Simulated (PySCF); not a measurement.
Gas-phase reaction: CH₂CF₂ + 2 CH₃ ⇌ 2 HF + 2 C₂H₃ (vinyl)

Energies from PySCF, thermal terms from the rigid-rotor harmonic-oscillator model, ideal gas at 1 bar. † marks an energy on the PBE0/def2-TZVP geometry and frequencies. Open shells (unrestricted): CH₃ (multiplicity 2), C₂H₃ (vinyl) (multiplicity 2); the rest are closed-shell singlets.

r2SCAN/def2-TZVP† gives ΔH°(298 K) = 161 kJ.

Question: What do LDA/def2-TZVP†, PBE/def2-TZVP†, M06-2X/def2-TZVP† give?

Answer: LDA/def2-TZVP†: 175 kJ; PBE/def2-TZVP†: 143 kJ; M06-2X/def2-TZVP†: 137 kJ. For scale, ΔH°(298 K) is 161 kJ at this level, 146 kJ at ωB97M-V/def2-TZVP†, and runs from 124 to 241 kJ over the 14 levels computed.
